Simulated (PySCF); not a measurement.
Stepwise substitution at one centre (Ga N(CH3)2-I). Gas-phase values, no solvent. One relaxed conformer stands for each flexible species; it need not be the lowest. Strings in code marks are SMILES.

The vertical ionisation energy (Delta-SCF) from two functionals at the same geometries (PBE0-D3(BJ)/def2-SVP), both in PySCF: PBE-D3(BJ)/def2-TZVP and PBE0-D3(BJ)/def2-TZVP. Delta-SCF ions had no search for a lower state. 

```
species                                                                                                  PBE-D3(BJ)/def2-TZVP (eV)  PBE0-D3(BJ)/def2-TZVP (eV)
-------------------------------------------------------------------------------------------------------  -------------------------  --------------------------
1 of 3 N(CH3)2 replaced by I (`C[N](C)[Ga]([I])[N](C)C` (C–N–Ga–I torsion -16°, I–Ga–N–C torsion 161°))                       7.26                        7.60
2 of 3 N(CH3)2 replaced by I                                                                                                  8.10                        8.31
3 of 3 N(CH3)2 replaced by I (`[I][Ga]([I])[I]`)                                                                              8.96                        9.43
```

Over these rows, drawn at random from the members with no instability flagged (it was tested for open shells, ions and some series alone), PBE minus PBE0-D3(BJ): mean -0.34 eV, from -0.47 eV to -0.21 eV.
